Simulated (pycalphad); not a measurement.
CALPHAD calculation (pycalphad, COST 507 light-alloy database (1999)), 1 atm. The data set is of 1999 and partly superseded. Diffusion is slow at the low end, where real alloys seldom reach equilibrium.

Molar enthalpy of Zn-3.113Cu (wt.%) in equilibrium (SER reference):

```csv
T (K),H (kJ/mol),phases
850,22.02,LIQUID
810,20.77,LIQUID
770,19.52,LIQUID
750,18.90,LIQUID
730,17.99,LIQUID + HCP_A3
690,10.05,HCP_ZN + HCP_A3
670,9.45,HCP_ZN + HCP_A3
650,8.84,HCP_ZN + HCP_A3
610,7.66,HCP_ZN + HCP_A3
570,6.49,HCP_ZN + HCP_A3
530,5.34,HCP_ZN + HCP_A3
490,4.22,HCP_ZN + HCP_A3
450,3.12,HCP_ZN + HCP_A3
410,2.03,HCP_ZN + HCP_A3
370,0.96,HCP_ZN + HCP_A3
330,-0.08,HCP_ZN + HCP_A3
```

Cooling from 750 K to 690 K, across the freezing range, releases 8.8 kJ/mol, or 135 J/g. The slope is 31 J/(mol K) in the liquid and 30 J/(mol K) just below the solidus, where it includes any heat of precipitation. Liquidus 742 K, solidus 694 K. Changes were sought between steps of 20 K, so a narrower field can be missed.

HCP_A3 is hcp; HCP_ZN is hcp (Zn). In Cu-Zn the hcp model also describes the ε phase near CuZn₄.
